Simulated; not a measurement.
composition Cu11Sn, cell Cu44Sn4, first heated far above this temperature, then brought to it [in the run: it was liquid; mean temperature 1534 K (target 1500 K); density 7.51 g/cm³, volume +8 % from the start cell's; mean pressure 0.9 GPa against a target of 0; one k-point, which a denser mesh shifts by 0.1 GPa in pressure and 0.05 eV/Å in forces]. The atoms began on random sites, so units and networks may differ from a laboratory melt's. Bonds are counted up to Cu-Cu 3.54 Å, Cu-Sn 3.62 Å.

### Question
What distribution of Cu-Cu-Sn angles does PBE give?

### Answer
mean 97°, standard deviation 33°.
(angle (°), p (1/°)): (1.5, 0.0000); (4.5, 0.0000); (7.5, 0.0000); (10.5, 0.0000); (13.5, 0.0000); (16.5, 0.0000); (19.5, 0.0000); (22.5, 0.0000); (25.5, 0.0000); (28.5, 0.0000); (31.5, 0.0000); (34.5, 0.0000); (37.5, 0.0000); (40.5, 0.0006); (43.5, 0.0024); (46.5, 0.0057); (49.5, 0.0096); (52.5, 0.0120); (55.5, 0.0133); (58.5, 0.0139); (61.5, 0.0130); (64.5, 0.0116); (67.5, 0.0103); (70.5, 0.0094); (73.5, 0.0086); (76.5, 0.0080); (79.5, 0.0075); (82.5, 0.0075); (85.5, 0.0078); (88.5, 0.0080); (91.5, 0.0086); (94.5, 0.0089); (97.5, 0.0094); (100.5, 0.0099); (103.5, 0.0100); (106.5, 0.0095); (109.5, 0.0099); (112.5, 0.0103); (115.5, 0.0095); (118.5, 0.0090); (121.5, 0.0085); (124.5, 0.0076); (127.5, 0.0073); (130.5, 0.0069); (133.5, 0.0065); (136.5, 0.0062); (139.5, 0.0058); (142.5, 0.0054); (145.5, 0.0052); (148.5, 0.0049); (151.5, 0.0046); (154.5, 0.0040); (157.5, 0.0039); (160.5, 0.0032); (163.5, 0.0027); (166.5, 0.0023); (169.5, 0.0017); (172.5, 0.0013); (175.5, 0.0007); (178.5, 0.0003)
